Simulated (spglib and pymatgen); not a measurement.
## MnTlI$_{3}$ in Pnma

Space group Pnma (No. 62); a = 10.240 Å, b = 4.323 Å, c = 16.431 Å, α = 90.00°, β = 90.00°, γ = 90.00°

```
atom  site  symmetry       x       y       z
----  ----  --------  ------  ------  ------
Mn      4c       .m.  0.1621  0.2500  0.9442
Tl      4c       .m.  0.4437  0.2500  0.1753
I       4c       .m.  0.0200  0.2500  0.1022
I       4c       .m.  0.2196  0.7500  0.2900
I       4c       .m.  0.1730  0.2500  0.5056
```

Q: Do the factor-group analysis of the Γ-point phonons.

A: Point group mmm, 20 atoms in the primitive cell, 60 modes. Γ = 10Ag + 5B1g + 10B2g + 5B3g + 5Au + 10B1u + 5B2u + 10B3u. Acoustic: B1u + B2u + B3u. IR active: 9B1u + 4B2u + 9B3u. Raman active: 10Ag + 5B1g + 10B2g + 5B3g. Silent: 5Au. (Labels as in phonopy's character tables, standard setting.)

The structure is the DFT-relaxed one (GGA, GGA+U or r2SCAN) of Materials Project entry mp-23443. Worked out with spglib and pymatgen to 0.01 Å.
